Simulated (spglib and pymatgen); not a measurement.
**Sr(YbSe₂)₂ in Pnma**

Space group Pnma (No. 62); a = 11.070 Å, b = 4.686 Å, c = 15.093 Å, α = β = γ = 90.00°

```
atom  site  symmetry       x       y       z
----  ----  --------  ------  ------  ------
Sr      4c       .m.  0.2764  0.2500  0.1814
Yb      4c       .m.  0.4401  0.2500  0.3963
Yb      4c       .m.  0.0968  0.7500  0.3966
Se      4c       .m.  0.1650  0.2500  0.8285
Se      4c       .m.  0.1738  0.2500  0.5270
Se      4c       .m.  0.0456  0.2500  0.2943
Se      4c       .m.  0.1109  0.7500  0.0914
```

**Question.** List all atoms of the conventional cell.

**Answer.** 28 atoms, in fractional coordinates:

```csv
atom,x,y,z
Sr,0.2236,0.7500,0.6814
Sr,0.2764,0.2500,0.1814
Sr,0.7236,0.7500,0.8186
Sr,0.7764,0.2500,0.3186
Yb,0.0599,0.7500,0.8963
Yb,0.4401,0.2500,0.3963
Yb,0.5599,0.7500,0.6037
Yb,0.9401,0.2500,0.1037
Yb,0.0968,0.7500,0.3966
Yb,0.4032,0.2500,0.8966
Yb,0.5968,0.7500,0.1034
Yb,0.9032,0.2500,0.6034
Se,0.1650,0.2500,0.8285
Se,0.3350,0.7500,0.3285
Se,0.6650,0.2500,0.6715
Se,0.8350,0.7500,0.1715
Se,0.1738,0.2500,0.5270
Se,0.3262,0.7500,0.0270
Se,0.6738,0.2500,0.9730
Se,0.8262,0.7500,0.4730
Se,0.0456,0.2500,0.2943
Se,0.4544,0.7500,0.7943
Se,0.5456,0.2500,0.2057
Se,0.9544,0.7500,0.7057
Se,0.1109,0.7500,0.0914
Se,0.3891,0.2500,0.5914
Se,0.6109,0.7500,0.4086
Se,0.8891,0.2500,0.9086
```

Structure: Materials Project mp-1192962, relaxed with DFT. (spglib and pymatgen; tolerance 0.01 Å.)
